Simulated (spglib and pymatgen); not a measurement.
Simulated powder pattern, Cu Kα1, λ = 1.54056 Å (kinematic, ideal powder, no thermal factors, no anomalous dispersion; the 14 strongest lines at most, above 1 %, up to 2θ = 90°):

```
2θ (°)  I/Imax (%)
------  ----------
17.70           59
22.70          100
25.13           24
34.12           78
38.29           22
40.24           40
42.47           14
42.84           13
50.31           20
56.75           28
57.05           17
58.21           14
69.23           20
71.84           14
```

### Question
Pick the candidate that matches the pattern.
A) Cs4IrO4, C2/m (No. 12), a = 10.4311 Å, b = 6.7422 Å, c = 6.7249 Å, α = γ = 90.00°, β = 108.68°
B) NaCoO2, R-3m, hexagonal axes (No. 166), a = b = 2.8814 Å, c = 15.4400 Å, α = β = 90.00°, γ = 120.00°
C) Na4IrO4, I4/m (No. 87), a = b = 7.0816 Å, c = 4.6977 Å, α = β = γ = 90.00°
D) NaFeO2, R-3m, hexagonal axes (No. 166), a = b = 3.0180 Å, c = 16.0112 Å, α = β = 90.00°, γ = 120.00°

### Answer
C, Na4IrO4, I4/m (No. 87), a = b = 7.0816 Å, c = 4.6977 Å, α = β = γ = 90.00°

Other candidates: Cs4IrO4, DFT-relaxed, Materials Project mp-561672; NaCoO2, DFT-relaxed, Materials Project mp-18921; NaFeO2, DFT-relaxed, Materials Project mp-19359.

Structure: Materials Project mp-28698, relaxed with DFT. By spglib and pymatgen, symprec 0.01 Å.
